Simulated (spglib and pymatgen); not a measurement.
```cif
data_Al4Pd10Y2
_chemical_formula_sum 'Y2 Al4 Pd10'
_space_group_name_H-M_alt 'I4/mmm'
_space_group_IT_number 139
_space_group_name_Hall '-I 4 2'
_cell_length_a 4.11088
_cell_length_b 4.11088
_cell_length_c 14.89017
_cell_angle_alpha 90.000
_cell_angle_beta 90.000
_cell_angle_gamma 90.000
loop_
_atom_site_label
_atom_site_type_symbol
_atom_site_symmetry_multiplicity
_atom_site_Wyckoff_symbol
_atom_site_fract_x
_atom_site_fract_y
_atom_site_fract_z
_atom_site_occupancy
Y1 Y 2 a 0.00000 0.00000 0.00000 1
Al1 Al 4 e 0.00000 0.00000 0.25331 1
Pd1 Pd 2 b 0.00000 0.00000 0.50000 1
Pd2 Pd 8 g 0.00000 0.50000 0.14482 1
```

### Question
Do the factor-group analysis of the Γ-point phonons.

### Answer
Point group 4/mmm, 8 atoms in the primitive cell, 24 modes. Γ = 2A1g + B1g + 3Eg + 4A2u + B2u + 5Eu. Acoustic: A2u + Eu. IR active: 3A2u + 4Eu. Raman active: 2A1g + B1g + 3Eg. Silent: B2u. (Labels as in phonopy's character tables, standard setting.)

Coordinates from mp-1078938 of the Materials Project (computed, not measured). Analysis: spglib and pymatgen, 0.01 Å.
